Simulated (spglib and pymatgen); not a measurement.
Total pair distribution g(r) of the ideal crystal, all pairs weighted alike, broadened by a Gaussian of σ = 0.08 Å:

```
r (Å) | g(r)
      2.5 |  0.00
      2.6 |  0.07
      2.7 | ####### 1.31
      2.8 | ############################## 5.51
      2.9 | ############################ 5.18
      3.0 | ###### 1.09
      3.1 |  0.08
      3.2 | ## 0.39
      3.3 | ####### 1.21
      3.4 | ############# 2.44
      3.5 | ################### 3.48
      3.6 | ####### 1.34
      3.7 | # 0.11
      3.8 |  0.00
      3.9 |  0.00
      4.0 |  0.00
      4.1 |  0.00
      4.2 |  0.00
      4.3 |  0.00
      4.4 |  0.03
      4.5 | ### 0.57
      4.6 | ############ 2.23
      4.7 | ########## 1.92
      4.8 | ####### 1.29
      4.9 | ############ 2.13
      5.0 | ###### 1.10
      5.1 | # 0.16
      5.2 | ## 0.30
      5.3 | ######## 1.40
      5.4 | ############## 2.55
      5.5 | ######### 1.58
      5.6 | #### 0.67
      5.7 | ## 0.34
      5.8 |  0.05
      5.9 |  0.05
      6.0 | #### 0.78
```

Question: Pick the candidate that matches the pair distribution.
(A) V6Si5, Ibam (No. 72), a = 7.4475 Å, b = 15.8334 Å, c = 4.8021 Å, α = β = γ = 90.00°
(B) Sb2S3, Pmn2₁ (No. 31), a = 3.8774 Å, b = 12.2011 Å, c = 11.2143 Å, α = β = γ = 90.00°
(C) V2O5, Pnma (No. 62), a = 9.9843 Å, b = 3.5724 Å, c = 9.9715 Å, α = β = γ = 90.00°
(D) VSb2, I4/mcm (No. 140), a = b = 6.5602 Å, c = 5.6285 Å, α = β = γ = 90.00°

Answer: D, VSb2, I4/mcm (No. 140), a = b = 6.5602 Å, c = 5.6285 Å, α = β = γ = 90.00°

Other candidates: V6Si5, DFT-relaxed, Materials Project mp-976; V2O5, DFT-relaxed, Materials Project mp-25288; Sb2S3, DFT-relaxed, Materials Project mp-1189633.

Structure: Materials Project mp-2851, relaxed with DFT. (spglib and pymatgen; tolerance 0.01 Å.)
